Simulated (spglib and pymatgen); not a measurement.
Space group P6₃/mcm (No. 193); a = b = 8.661 Å, c = 5.877 Å, α = β = 90.00°, γ = 120.00°

```
atom  site  symmetry       x       y       z
----  ----  --------  ------  ------  ------
Zr      4d       3.2  0.3333  0.6667  0.0000
Zr      6g       m2m  0.2639  0.2639  0.2500
Ge      2b      -3.m  0.0000  0.0000  0.0000
Sb      6g       m2m  0.6058  0.6058  0.2500
```

All Ge atoms are moved by 0.15 Å along [001], the rest is kept.

Q: What space group results, and how do the sites split?

A: Hexagonal, point group 6mm (order 12, from 24), Pearson symbol hP18. Sites in one of the equivalent settings:

Space group P6₃cm (No. 185); a = b = 8.661 Å, c = 5.877 Å, α = β = 90.00°, γ = 120.00°

| atom | site | symmetry | x | y | z |
|---|---|---|---|---|---|
| Zr | 4b | 3.. | 0.3333 | 0.6667 | 0.0000 |
| Zr | 6c | ..m | 0.2639 | 0.2639 | 0.2500 |
| Ge | 2a | 3.m | 0.0000 | 0.0000 | 0.0255 |
| Sb | 6c | ..m | 0.6058 | 0.6058 | 0.2500 |

Coordinates from mp-1189075 of the Materials Project (computed, not measured). Worked out with spglib and pymatgen to 0.01 Å.
